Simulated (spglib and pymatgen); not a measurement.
**SrCd in Pm-3m**

Space group Pm-3m (No. 221); a = b = c = 4.036 Å, α = β = γ = 90.00°

```csv
atom,site,symmetry,x,y,z
Sr,1b,m-3m,0.5000,0.5000,0.5000
Cd,1a,m-3m,0.0000,0.0000,0.0000
```

### Question
How many optical modes are there at Γ, of which symmetry, and which show in IR and Raman spectra?

### Answer
Point group m-3m, 2 atoms in the primitive cell, 6 modes. Γ = 2T1u. Acoustic: T1u. IR active: T1u. Raman active: none. Silent: none. (Labels as in phonopy's character tables, standard setting.)

Structure: Materials Project mp-30496, relaxed with DFT. Worked out with spglib and pymatgen to 0.01 Å.
